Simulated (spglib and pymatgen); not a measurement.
```cif
data_Hf8O24Sr8
_chemical_formula_sum 'Sr8 Hf8 O24'
_space_group_name_H-M_alt 'Cmcm'
_space_group_IT_number 63
_space_group_name_Hall '-C 2c 2'
_cell_length_a 8.11141
_cell_length_b 8.20051
_cell_length_c 8.15933
_cell_angle_alpha 90.000
_cell_angle_beta 90.000
_cell_angle_gamma 90.000
loop_
_atom_site_label
_atom_site_type_symbol
_atom_site_symmetry_multiplicity
_atom_site_Wyckoff_symbol
_atom_site_fract_x
_atom_site_fract_y
_atom_site_fract_z
_atom_site_occupancy
Sr1 Sr 4 c 0.00000 0.00949 0.75000 1
Sr2 Sr 4 c 0.00000 0.49338 0.25000 1
Hf1 Hf 8 d 0.25000 0.25000 0.00000 1
O1 O 8 g 0.29292 0.25344 0.25000 1
O2 O 8 f 0.00000 0.21901 0.04185 1
O3 O 8 e 0.28302 0.00000 0.00000 1
```

Decompose the zone-centre vibrations into irreducible representations and say which are IR or Raman active.

Point group mmm, 20 atoms in the primitive cell, 60 modes. Γ = 7Ag + 7B1g + 4B2g + 6B3g + 6Au + 10B1u + 11B2u + 9B3u. Acoustic: B1u + B2u + B3u. IR active: 9B1u + 10B2u + 8B3u. Raman active: 7Ag + 7B1g + 4B2g + 6B3g. Silent: 6Au. (Labels as in phonopy's character tables, standard setting.)

Coordinates from mp-4673 of the Materials Project (computed, not measured). Analysis: spglib and pymatgen, 0.01 Å.
